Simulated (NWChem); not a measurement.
Isomers of C$_{2}$H$_{4}$BFO$_{2}$, each optimised at B3LYP/6-31G* with NWChem, gas phase unless a solvent is named. Flexible species stand in one conformer each, which need not be the lowest. Pople sets run with spherical d functions. Shieldings are non-relativistic GIAO values without spin-orbit effects.

A: OB(/C=C\F)O
B: B1(OC[C@H]1F)O
C: FB1OCCO1
D: COB(F)C=O

**Question.** Rank them by 11B shift against boron trifluoride, PBE0/pcSseg-1 (ppm), lowest first.

**Answer.** D (-1.0), C (10.3), A (14.5), B (18.3)
